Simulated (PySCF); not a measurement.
Gas-phase reaction: BH + NH + 2 Cl → BCl₂NH₂

Method: PySCF energies plus ideal-gas RRHO corrections (1 bar). † marks an energy on the PBE0/def2-TZVP geometry and frequencies; other levels use their own. CCSD(T) freezes the core. 6-31G* has spherical d functions here. Open shells (unrestricted): NH (multiplicity 3), Cl (multiplicity 2, electronic degeneracy 6); the rest are closed-shell singlets. Spin-orbit splitting is ignored; it lowers the true energy and changes the entropy of Cl. BCl₂NH₂: computed as isolated molecules; such fragments, hydroxides, amides, oligomers or adducts are transient or little studied in the gas. CCSD(T) isn't extrapolated to the basis-set limit; its ΔH°(298 K) is -1386.1 kJ in def2-SVP and -1408.8 kJ in def2-TZVPP. The harmonic model lacks anharmonicity and excited electronic states, which grow with temperature; levels with a mode under 35 cm⁻¹ are left out. Internal rotation in BCl₂NH₂ is treated as a harmonic vibration of one conformer, which makes the entropy rough.

ΔH° and ΔS° at 298 K: BLYP/def2-TZVP† -1416 kJ, -395 J/K; CCSD(T)/def2-SVP† -1386 kJ, -395 J/K; HF/6-31G* -1076 kJ, -397 J/K; PBE/def2-SVP -1552 kJ, -394 J/K; PBE0/def2-QZVP† -1487 kJ, -395 J/K.

With the heat capacities included, give log10 K (1 bar) at 800, 1200, 1400, 1600, 2000 K from BLYP/def2-TZVP†, CCSD(T)/def2-SVP†, HF/6-31G*, PBE/def2-SVP, PBE0/def2-QZVP†.


```
T (K)  BLYP/def2-TZVP†  CCSD(T)/def2-SVP†  HF/6-31G*  PBE/def2-SVP  PBE0/def2-QZVP†
-----  ---------------  -----------------  ---------  ------------  ---------------
800               71.5               69.6       49.1          80.5             76.2
1200              40.6               39.3       25.6          46.6             43.7
1400              31.8               30.7       18.9          37.0             34.4
1600              25.2               24.2       13.9          29.7             27.5
2000              15.9               15.2        6.8          19.6             17.8
```
